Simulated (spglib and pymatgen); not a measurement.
# TmAlGa: one structure

This cell was written in a non-standard basis with a shifted origin.

```xyz
3
Lattice="-6.6013 3.8112 3.4724 0.0000 0.0000 3.4724 4.4008 0.0000 3.4724" Properties=species:S:1:pos:R:3 pbc="T T T"
Al     2.6856     0.2013     5.0789
Ga    -1.7153     2.7421     5.0790
Tm     0.4851     1.4717     6.8151
```

Q: What is the symmetry of this crystal? Give space group, standard cell and sites.

A: Hexagonal, point group -6m2, Pearson symbol hP3; the primitive cell holds 3 atoms. Sites, in one of the equivalent choices of origin:

Space group P-6m2 (No. 187); a = b = 4.401 Å, c = 3.472 Å, α = β = 90.00°, γ = 120.00°

| atom | site | symmetry | x | y | z |
|---|---|---|---|---|---|
| Tm | 1e | -6m2 | 0.6667 | 0.3333 | 0.0000 |
| Al | 1b | -6m2 | 0.0000 | 0.0000 | 0.5000 |
| Ga | 1d | -6m2 | 0.3333 | 0.6667 | 0.5000 |

Structure: Materials Project mp-1216531, relaxed with DFT. Worked out with spglib and pymatgen to 0.01 Å.
